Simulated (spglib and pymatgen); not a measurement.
# Tb2InPd2 structure problem

The cell below is in an arbitrary setting: basis, origin, orientation and order of atoms are not standard.

```
Tb2InPd2
1.0
   -2.63635     6.55472    -4.86563
   -6.52701     0.00794    -8.81424
   -2.23854     2.38258     1.65980
In Pd Tb
2 4 4
Direct
  0.45742   0.51645   0.85194
  0.45742   0.01645   0.85194
  0.21262   0.88885   0.09674
  0.95742   0.64405   0.35194
  0.70222   0.14405   0.60714
  0.95742   0.38885   0.35194
  0.95742   0.19020   0.85194
  0.60992   0.69020   0.19944
  0.95742   0.84270   0.85194
  0.30492   0.34270   0.50444
```

Question: Find the space group, the conventional cell and the occupied Wyckoff positions.

Answer: Tetragonal, point group 4/mmm, Pearson symbol tP10; the primitive cell holds 10 atoms. Sites, in one of the equivalent choices of origin:

Space group P4/mbm (No. 127); a = b = 7.7554 Å, c = 3.6664 Å, α = β = γ = 90.00°

```json
[
 {"atom": "Tb", "site": "4h", "symmetry": "m.2m", "x": "0.1737", "y": "0.3263", "z": "0.5000"},
 {"atom": "In", "site": "2a", "symmetry": "4/m..", "x": "0.0000", "y": "0.0000", "z": "0.0000"},
 {"atom": "Pd", "site": "4g", "symmetry": "m.2m", "x": "0.3724", "y": "0.1276", "z": "0.0000"}
]
```

The structure is the DFT-relaxed one (GGA, GGA+U or r2SCAN) of Materials Project entry mp-21052. (spglib and pymatgen; tolerance 0.01 Å.)
